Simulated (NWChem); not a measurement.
Molecule: C3H7B; SMILES C=CBC

```xyz
11

B     -0.7401     0.6335     0.0000
H     -1.8512     1.0942     0.0000
C      0.4574     1.6512     0.0000
H      1.4662     1.2244     0.0000
H      0.3692     2.3181     0.8712
H      0.3692     2.3181    -0.8712
C     -0.5984    -0.9141     0.0000
C      0.5830    -1.5579     0.0000
H     -1.4968    -1.5352     0.0000
H      0.6639    -2.6444     0.0000
H      1.5280    -1.0180     0.0000
```
Atoms are numbered in this order, from 1.

All runs: NWChem. Pople sets run with spherical d functions. Medium grid unless said otherwise, to which SCAN and Minnesota functionals are sensitive. Structure relaxed at the B3LYP/6-31G* (spherical d) level. Hybrids' shares of exact exchange are those that their runs print; pure functionals count as 0. The functionals differ in more than this share.

| row | share of exact exchange | highest occupied level (eV) |
|---|---|---|
| PBE/6-31G* | 0.00 | -6.83 |
| HCTH/407/6-31G* | 0.00 | -6.96 |
| B3LYP/6-31G* | 0.20 | -7.66 |
| PBE0/6-31G* | 0.25 | withheld |
| M06-2X/6-31G* | 0.54 | -9.14 |

### Question
Fit a straight line of the last column on the one before it, predict the withheld value, and compare with the run.

### Answer

1. Means of the 4 shown rows: x = 0.185, y = -7.647. Slope Σ(x − x̄)(y − ȳ)/Σ(x − x̄)² = -0.8085/0.1947 = -4.152; intercept -6.879.
2. The shown rows scatter about the line by 0.054 (root mean square); the largest residual is -0.08, at HCTH/407/6-31G*.
3. At x = 0.25 (PBE0/6-31G*; inside the shown range) the line gives -7.92.
4. The run gives -7.95, -0.03 from the line, 0.6 times the scatter.
